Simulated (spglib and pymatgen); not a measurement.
## Sm3GaNiS7 structure problem

An unreduced description of a crystal follows.

```
CELL_PARAMETERS angstrom
      0.00000     0.00000    -6.18648
     14.62301    -8.44260    -6.18648
      4.87434    -8.44260     0.00000
ATOMIC_POSITIONS crystal
  Ga 0.14510 0.87009 0.93500
  Ga 0.31176 0.20342 0.93500
  Ni 0.86762 0.53675 0.93500
  Ni 0.36762 0.53675 0.93500
  S  0.26417 0.40517 0.96993
  S  0.91303 0.44873 0.59050
  S  0.50101 0.66833 0.90006
  S  0.23699 0.62477 0.27949
  S  0.30448 0.05728 0.32645
  S  0.89250 0.96926 0.98196
  S  0.86082 0.30852 0.29480
  S  0.25752 0.10424 0.88803
  S  0.67644 0.20342 0.93500
  S  0.50978 0.87009 0.93500
  S  0.90436 0.76498 0.57519
  S  0.84554 0.01622 0.54354
  S  0.53594 0.63340 0.61012
  S  0.22924 0.44010 0.25987
  Sm 0.70658 0.38223 0.46372
  Sm 0.42627 0.16254 0.52889
  Sm 0.89754 0.69127 0.40627
  Sm 0.83237 0.75644 0.86983
  Sm 0.77175 0.31706 0.00016
  Sm 0.17785 0.91096 0.34110
```

Q: Determine the space group and list the independent atoms.

A: Hexagonal, point group 6, Pearson symbol hP24; the primitive cell holds 24 atoms. Sites, in one of the equivalent choices of origin:

Space group P6₃ (No. 173); a = b = 9.7487 Å, c = 6.1865 Å, α = β = 90.00°, γ = 120.00°

```
atom  site  symmetry       x       y       z
----  ----  --------  ------  ------  ------
Sm      6c         1  0.1545  0.3742  0.3215
Ga      2b       3..  0.6667  0.3333  0.3951
Ni      2a       3..  0.0000  0.0000  0.0059
S       6c         1  0.0880  0.5675  0.0485
S       2b       3..  0.6667  0.3333  0.0304
S       6c         1  0.2282  0.1316  0.2409
```

Coordinates from mp-1192232 of the Materials Project (computed, not measured). Analysis: spglib and pymatgen, 0.01 Å.
